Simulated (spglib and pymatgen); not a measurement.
# Cu₂SiHgSe₄ in Pmn2₁

Space group Pmn2₁ (No. 31); a = 8.1244 Å, b = 6.8606 Å, c = 6.6503 Å, α = 90.00°, β = 90.00°, γ = 90.00°

```json
[
 {"atom": "Si", "site": "2a", "symmetry": "m..", "x": "0.0000", "y": "0.6789", "z": "0.0003"},
 {"atom": "Cu", "site": "4b", "symmetry": "1", "x": "0.2526", "y": "0.1762", "z": "0.0114"},
 {"atom": "Hg", "site": "2a", "symmetry": "m..", "x": "0.0000", "y": "0.3490", "z": "0.5138"},
 {"atom": "Se", "site": "2a", "symmetry": "m..", "x": "0.0000", "y": "0.3490", "z": "0.9179"},
 {"atom": "Se", "site": "4b", "symmetry": "1", "x": "0.2730", "y": "0.1553", "z": "0.3738"},
 {"atom": "Se", "site": "2a", "symmetry": "m..", "x": "0.0000", "y": "0.7085", "z": "0.3501"}
]
```

In the conventional cell, repeated periodically, the Se atom at (0.0000, 0.7085, 0.3501) of the first cell is removed; no atom relaxes.

**Question.** Which space group has the crystal after this change?

**Answer.** Monoclinic, point group m (order 2, from 4), Pearson symbol mP15. (No energy is implied.) Sites in one of the equivalent settings:

Space group Pm (No. 6); a = 6.6503 Å, b = 8.1244 Å, c = 6.8606 Å, α = 90.00°, β = 90.00°, γ = 90.00°

```
atom  site  symmetry       x       y       z
----  ----  --------  ------  ------  ------
Si      1a         m  0.9997  0.0000  0.3211
Si      1b         m  0.4997  0.5000  0.6789
Cu      2c         1  0.4886  0.2474  0.1762
Cu      2c         1  0.9886  0.2526  0.8238
Hg      1a         m  0.4862  0.0000  0.6510
Hg      1b         m  0.9862  0.5000  0.3490
Se      1a         m  0.0821  0.0000  0.6510
Se      1b         m  0.5821  0.5000  0.3490
Se      2c         1  0.1262  0.2270  0.1553
Se      2c         1  0.6262  0.2730  0.8447
Se      1b         m  0.1499  0.5000  0.7085
```

The structure is the DFT-relaxed one (GGA, GGA+U or r2SCAN) of Materials Project entry mp-1212937. Analysis: spglib and pymatgen, 0.01 Å.
